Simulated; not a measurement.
Br2Pb, charge -1, doublet, geometry from GFN2-xTB (such geometries of metal compounds can be far from the true shape) (a state made from the parent by changing its charge; the spin is typed, not shown lowest) (core potentials on Pb) (a gas-phase anion, which may not be bound at this level).

The program was given this input:
Input for the program:
```yaml
crystal:
  periodic: [false, false, false]
  atoms:
    - {symbol: Pb, position_ang: [0.00230907, 0.00052480, 0.72009891]}
    - {symbol: Br, position_ang: [1.27870100, -1.88230304, -0.84628204]}
    - {symbol: Br, position_ang: [-1.28411083, 1.88107350, -0.84080683]}
basis:
  gaussian:
    orbitals: def2-SVP
hamiltonian:
  xc: b3lyp
total_charge: -1
magnetization: {spin_polarized: true, initial_magnetization: 1}
```

Task: Give the number of basis functions at the level B3LYP/def2-SVP run with an electronic-structure code.

Result: 90

Task: Estimate the total energy that B3LYP/def2-SVP returns for this input.

Result: -5340.858258 Ha

A gas-phase anion may not be bound at this level; its values then depend on the basis.
